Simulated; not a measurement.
Job for C₂H₇ClOSn, SMILES [SnH2]([Cl])[O]CC, B3LYP-D3(BJ)/def2-SVP.

Input for the program:
```yaml
crystal:
  periodic: [false, false, false]
  atoms:
    - {symbol: Sn, position_ang: [0.64933731, 0.59041402, 0.13833102]}
    - {symbol: Cl, position_ang: [1.38783638, -1.45137687, -0.57734268]}
    - {symbol: O, position_ang: [-1.30203897, 0.46952852, 0.12328611]}
    - {symbol: C, position_ang: [-2.14953033, -0.56500213, 0.55833731]}
    - {symbol: C, position_ang: [-3.32179129, -0.67469970, -0.40311586]}
    - {symbol: H, position_ang: [0.82775093, 1.85414476, -0.95201467]}
    - {symbol: H, position_ang: [1.30058948, 0.93100783, 1.67807139]}
    - {symbol: H, position_ang: [-2.50994477, -0.33109369, 1.56662139]}
    - {symbol: H, position_ang: [-1.62250729, -1.52580406, 0.60171075]}
    - {symbol: H, position_ang: [-3.83748511, 0.27961162, -0.46079029]}
    - {symbol: H, position_ang: [-4.01274094, -1.43888971, -0.05808450]}
    - {symbol: H, position_ang: [-2.96150438, -0.93428844, -1.39485703]}
basis:
  gaussian:
    orbitals: def2-SVP
hamiltonian:
  xc: b3lyp
  dispersion: d3bj
relax: {f_tol: 0.002, max_steps: 200}
```

Log of the run:

```
WARN dft: RAYON_NUM_THREADS=1 ignored (pool sized by the plan → 1); use --threads N
Functional definition: B3LYP
integrals: 0.09 GiB planned
1394 factors; integrals over basis functions are off by at most 3.4e-4 eV
mean field: 0.65 GiB planned
mean field evaluation 1: about -22577.0668 eV, gradient 6.0e1 eV
mean field evaluation 2: about -22540.9258 eV, gradient 1.4e2 eV
mean field evaluation 4: about -22585.1541 eV, gradient 8.7e0 eV
mean field evaluation 8: about -22585.3374 eV, gradient 5.2e-1 eV
mean field evaluation 16: about -22585.3380 eV, gradient 2.1e-5 eV
mean field -22585.33798579 eV, -829.9958620858 hartree, gradient 2.1e-5 eV, S^2 0.000000; 0 other end points of the search recorded, 0 dependent functions left out
the calculation of the forces begins
reference -22585.33826916 eV, -829.9958724996 hartree; 33, 33 occupied and 88, 88 virtual orbitals, 1394 factors
relax step   1: F+E_penalty+E_count = -22585.79789743 eV  Δ(F+E_penalty+E_count) = +0.000e0 eV  max|allowed force component| = 1.169e0 eV/Å  Δτ_max = 0.0000 Å  (28 SCF iters, accepted)
these checks for a lower state are left out or cut short: starts, cluster_reference, orbital_swaps, neighbouring_geometries, increment
integrals: 0.09 GiB planned
1394 factors; integrals over basis functions are off by at most 3.5e-4 eV
mean field: 0.64 GiB planned
mean field -22585.45751888 eV, -830.0002548457 hartree, gradient 1.1e-5 eV, S^2 0.000000; 0 other end points of the search recorded, 0 dependent functions left out
the calculation of the forces begins
reference -22585.45780572 eV, -830.0002653872 hartree; 33, 33 occupied and 88, 88 virtual orbitals, 1394 factors
relax step   2: F+E_penalty+E_count = -22585.91156588 eV  Δ(F+E_penalty+E_count) = -1.137e-1 eV  max|allowed force component| = 3.474e-1 eV/Å  Δτ_max = 0.1942 Å  (29 SCF iters, accepted)
these checks for a lower state are left out or cut short: starts, cluster_reference, orbital_swaps, neighbouring_geometries, increment
integrals: 0.09 GiB planned
1394 factors; integrals over basis functions are off by at most 3.5e-4 eV
mean field: 0.64 GiB planned
mean field evaluation 32: about -22585.4773 eV, gradient 1.0e-5 eV
mean field -22585.47730101 eV, -830.0009818258 hartree, gradient 1.0e-5 eV, S^2 0.000000; 0 other end points of the search recorded, 0 dependent functions left out
the calculation of the forces begins
reference -22585.47758712 eV, -830.0009923401 hartree; 33, 33 occupied and 88, 88 virtual orbitals, 1394 factors
relax step   3: F+E_penalty+E_count = -22585.93317805 eV  Δ(F+E_penalty+E_count) = -2.161e-2 eV  max|allowed force component| = 1.261e-1 eV/Å  Δτ_max = 0.0496 Å  (31 SCF iters, accepted)
these checks for a lower state are left out or cut short: starts, cluster_reference, orbital_swaps, neighbouring_geometries, increment
integrals: 0.09 GiB planned
1394 factors; integrals over basis functions are off by at most 3.6e-4 eV
mean field: 0.64 GiB planned
mean field -22585.47568599 eV, -830.0009224749 hartree, gradient 1.0e-5 eV, S^2 0.000000; 0 other end points of the search recorded, 0 dependent functions left out
the calculation of the forces begins
reference -22585.47597149 eV, -830.0009329666 hartree; 33, 33 occupied and 88, 88 virtual orbitals, 1394 factors
relax step   4: F+E_penalty+E_count = -22585.93270491 eV  Δ(F+E_penalty+E_count) = +4.731e-4 eV  max|allowed force component| = 5.269e-1 eV/Å  Δτ_max = 0.0957 Å  (30 SCF iters, rejected (line search))
these checks for a lower state are left out or cut short: starts, cluster_reference, orbital_swaps, neighbouring_geometries, increment
integrals: 0.09 GiB planned
1394 factors; integrals over basis functions are off by at most 3.6e-4 eV
mean field: 0.65 GiB planned
mean field -22585.48252194 eV, -830.0011736915 hartree, gradient 1.0e-5 eV, S^2 0.000000; 0 other end points of the search recorded, 0 dependent functions left out
the calculation of the forces begins
reference -22585.48280743 eV, -830.0011841829 hartree; 33, 33 occupied and 88, 88 virtual orbitals, 1394 factors
relax step   5: F+E_penalty+E_count = -22585.94076536 eV  Δ(F+E_penalty+E_count) = -7.587e-3 eV  max|allowed force component| = 6.790e-2 eV/Å  Δτ_max = 0.0466 Å  (30 SCF iters, accepted)
these checks for a lower state are left out or cut short: starts, cluster_reference, orbital_swaps, neighbouring_geometries, increment
integrals: 0.09 GiB planned
1394 factors; integrals over basis functions are off by at most 3.7e-4 eV
[...]
integrals: 0.09 GiB planned
1394 factors; integrals over basis functions are off by at most 3.9e-4 eV
mean field: 0.65 GiB planned
mean field -22585.50443195 eV, -830.0019788695 hartree, gradient 1.0e-5 eV, S^2 0.000000; 0 other end points of the search recorded, 0 dependent functions left out
the calculation of the forces begins
reference -22585.50471785 eV, -830.0019893761 hartree; 33, 33 occupied and 88, 88 virtual orbitals, 1394 factors
relax step  15: F+E_penalty+E_count = -22585.96038986 eV  Δ(F+E_penalty+E_count) = -8.374e-4 eV  max|allowed force component| = 3.550e-2 eV/Å  Δτ_max = 0.0531 Å  (30 SCF iters, accepted)
these checks for a lower state are left out or cut short: starts, cluster_reference, orbital_swaps, neighbouring_geometries, increment
integrals: 0.09 GiB planned
1394 factors; integrals over basis functions are off by at most 3.9e-4 eV
mean field: 0.64 GiB planned
mean field -22585.50457406 eV, -830.0019840920 hartree, gradient 1.0e-5 eV, S^2 0.000000; 0 other end points of the search recorded, 0 dependent functions left out
the calculation of the forces begins
reference -22585.50485967 eV, -830.0019945878 hartree; 33, 33 occupied and 88, 88 virtual orbitals, 1394 factors
relax step  16: F+E_penalty+E_count = -22585.96055791 eV  Δ(F+E_penalty+E_count) = -1.680e-4 eV  max|allowed force component| = 3.154e-2 eV/Å  Δτ_max = 0.0565 Å  (30 SCF iters, accepted)
these checks for a lower state are left out or cut short: starts, cluster_reference, orbital_swaps, neighbouring_geometries, increment
integrals: 0.09 GiB planned
1394 factors; integrals over basis functions are off by at most 3.9e-4 eV
mean field: 0.64 GiB planned
mean field evaluation 128: about -22585.5049 eV, gradient 2.1e-5 eV
mean field -22585.50490907 eV, -830.0019964034 hartree, gradient 2.1e-5 eV, S^2 0.000000; 0 other end points of the search recorded, 0 dependent functions left out
the calculation of the forces begins
reference -22585.50519469 eV, -830.0020068994 hartree; 33, 33 occupied and 88, 88 virtual orbitals, 1394 factors
relax step  17: F+E_penalty+E_count = -22585.96081329 eV  Δ(F+E_penalty+E_count) = -2.554e-4 eV  max|allowed force component| = 2.417e-2 eV/Å  Δτ_max = 0.0076 Å  (24 SCF iters, accepted)
these checks for a lower state are left out or cut short: starts, cluster_reference, orbital_swaps, neighbouring_geometries, increment
integrals: 0.09 GiB planned
1394 factors; integrals over basis functions are off by at most 3.9e-4 eV
mean field: 0.65 GiB planned
mean field -22585.50514328 eV, -830.0020050102 hartree, gradient 1.7e-5 eV, S^2 0.000000; 0 other end points of the search recorded, 0 dependent functions left out
the calculation of the forces begins
reference -22585.50542890 eV, -830.0020155067 hartree; 33, 33 occupied and 88, 88 virtual orbitals, 1394 factors
relax step  18: F+E_penalty+E_count = -22585.96086211 eV  Δ(F+E_penalty+E_count) = -4.882e-5 eV  max|allowed force component| = 1.603e-2 eV/Å  Δτ_max = 0.0074 Å  (23 SCF iters, accepted)
these checks for a lower state are left out or cut short: starts, cluster_reference, orbital_swaps, neighbouring_geometries, increment
integrals: 0.09 GiB planned
1394 factors; integrals over basis functions are off by at most 3.9e-4 eV
mean field: 0.64 GiB planned
mean field -22585.50530841 eV, -830.0020110787 hartree, gradient 1.9e-5 eV, S^2 0.000000; 0 other end points of the search recorded, 0 dependent functions left out
the calculation of the forces begins
reference -22585.50559402 eV, -830.0020215745 hartree; 33, 33 occupied and 88, 88 virtual orbitals, 1394 factors
relax step  19: F+E_penalty+E_count = -22585.96088367 eV  Δ(F+E_penalty+E_count) = -2.155e-5 eV  max|allowed force component| = 2.231e-2 eV/Å  Δτ_max = 0.0061 Å  (24 SCF iters, accepted)
these checks for a lower state are left out or cut short: starts, cluster_reference, orbital_swaps, neighbouring_geometries, increment
integrals: 0.09 GiB planned
1394 factors; integrals over basis functions are off by at most 3.9e-4 eV
mean field: 0.64 GiB planned
mean field -22585.50540276 eV, -830.0020145461 hartree, gradient 1.0e-5 eV, S^2 0.000000; 0 other end points of the search recorded, 0 dependent functions left out
the calculation of the forces begins
reference -22585.50568836 eV, -830.0020250418 hartree; 33, 33 occupied and 88, 88 virtual orbitals, 1394 factors
relax step  20: F+E_penalty+E_count = -22585.96089823 eV  Δ(F+E_penalty+E_count) = -1.456e-5 eV  max|allowed force component| = 2.899e-3 eV/Å  Δτ_max = 0.0032 Å  (24 SCF iters, accepted)
these checks for a lower state are left out or cut short: starts, cluster_reference, orbital_swaps, neighbouring_geometries, increment
integrals: 0.09 GiB planned
1394 factors; integrals over basis functions are off by at most 3.9e-4 eV
mean field: 0.64 GiB planned
mean field -22585.50549117 eV, -830.0020177952 hartree, gradient 8.8e-6 eV, S^2 0.000000; 0 other end points of the search recorded, 0 dependent functions left out
the calculation of the forces begins
reference -22585.50577678 eV, -830.0020282911 hartree; 33, 33 occupied and 88, 88 virtual orbitals, 1394 factors
relax step  21: F+E_penalty+E_count = -22585.96090247 eV  Δ(F+E_penalty+E_count) = -4.245e-6 eV  max|allowed force component| = 1.237e-3 eV/Å  Δτ_max = 0.0056 Å  (24 SCF iters, accepted)
these checks for a lower state are left out or cut short: starts, cluster_reference, orbital_swaps, neighbouring_geometries, increment
integrals: 0.09 GiB planned
1394 factors; integrals over basis functions are off by at most 3.9e-4 eV
mean field: 0.64 GiB planned
mean field -22585.50551604 eV, -830.0020187089 hartree, gradient 1.0e-5 eV, S^2 0.000000; 0 other end points of the search recorded, 0 dependent functions left out
the calculation of the forces begins
reference -22585.50580164 eV, -830.0020292045 hartree; 33, 33 occupied and 88, 88 virtual orbitals, 1394 factors
relax step  22: F+E_penalty+E_count = -22585.96090360 eV  Δ(F+E_penalty+E_count) = -1.128e-6 eV  max|allowed force component| = 1.464e-3 eV/Å  Δτ_max = 0.0033 Å  (24 SCF iters, accepted)
integrals: 0.09 GiB planned
1394 factors; integrals over basis functions are off by at most 3.9e-4 eV
mean field: 0.64 GiB planned
mean field evaluation 160: about -22585.4732 eV, gradient 1.4e-1 eV
mean field -22585.50551604 eV, -830.0020187089 hartree, gradient 1.0e-5 eV, S^2 0.000000; 1 other end points of the search recorded, 0 dependent functions left out
the calculation of the forces begins
reference -22585.50580164 eV, -830.0020292045 hartree; 33, 33 occupied and 88, 88 virtual orbitals, 1394 factors
Total energy: -22585.96118920 eV, -830.0187643888 hartree
Atom 0 at     0.622331     0.671084     0.155420 Å, force    -0.000129    -0.000782    -0.000318 eV/Å
Atom 1 at     1.721407    -1.403238    -0.195555 Å, force     0.000202    -0.000282    -0.000149 eV/Å
Atom 2 at    -1.283744     0.376439    -0.315251 Å, force     0.000813     0.001464     0.000097 eV/Å
Atom 3 at    -2.044232    -0.645499     0.308739 Å, force    -0.000871    -0.000359    -0.000310 eV/Å
Atom 4 at    -3.447975    -0.630280    -0.270141 Å, force     0.000341    -0.000618     0.000345 eV/Å
Atom 5 at     1.188517     1.809426    -0.982096 Å, force    -0.000283     0.000219     0.000264 eV/Å
Atom 6 at     0.769542     1.027984     1.827257 Å, force    -0.000477     0.000347    -0.000217 eV/Å
Atom 7 at    -2.090212    -0.493327     1.407559 Å, force     0.000233    -0.000268     0.000334 eV/Å
Atom 8 at    -1.578724    -1.636988     0.143560 Å, force    -0.000004    -0.000344     0.000424 eV/Å
Atom 9 at    -3.926048     0.345810    -0.093746 Å, force     0.000221     0.000439    -0.000251 eV/Å
Atom 10 at    -4.069177    -1.414954     0.191312 Å, force     0.000123     0.000122     0.000136 eV/Å
Atom 11 at    -3.413715    -0.802904    -1.356907 Å, force    -0.000168     0.000063    -0.000355 eV/Å
Dipole moment:    -0.040523     0.319493     0.244938 e Å
```

Self-consistency was reached.

Cost: very roughly 4 core-minutes.
